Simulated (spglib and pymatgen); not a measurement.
```cif
data_K6Ni2O4
_chemical_formula_sum 'K6 Ni2 O4'
_space_group_name_H-M_alt 'P42/mnm'
_space_group_IT_number 136
_space_group_name_Hall '-P 4n 2n'
_cell_length_a 6.11345
_cell_length_b 6.11345
_cell_length_c 7.04111
_cell_angle_alpha 90.000
_cell_angle_beta 90.000
_cell_angle_gamma 90.000
loop_
_atom_site_label
_atom_site_type_symbol
_atom_site_symmetry_multiplicity
_atom_site_Wyckoff_symbol
_atom_site_fract_x
_atom_site_fract_y
_atom_site_fract_z
_atom_site_occupancy
K1 K 4 d 0.00000 0.50000 0.25000 1
K2 K 2 b 0.00000 0.00000 0.50000 1
Ni1 Ni 2 a 0.00000 0.00000 0.00000 1
O1 O 4 g 0.29236 0.29236 0.50000 1
```

### Question
Do the factor-group analysis of the Γ-point phonons.

### Answer
Point group 4/mmm, 12 atoms in the primitive cell, 36 modes. Γ = A1g + A2g + 2B1g + 2B2g + 3Eg + A1u + 4A2u + 3B1u + 8Eu. Acoustic: A2u + Eu. IR active: 3A2u + 7Eu. Raman active: A1g + 2B1g + 2B2g + 3Eg. Silent: A2g + A1u + 3B1u. (Labels as in phonopy's character tables, standard setting.)

The structure is the DFT-relaxed one (GGA, GGA+U or r2SCAN) of Materials Project entry mp-1102898. Analysis: spglib and pymatgen, 0.01 Å.
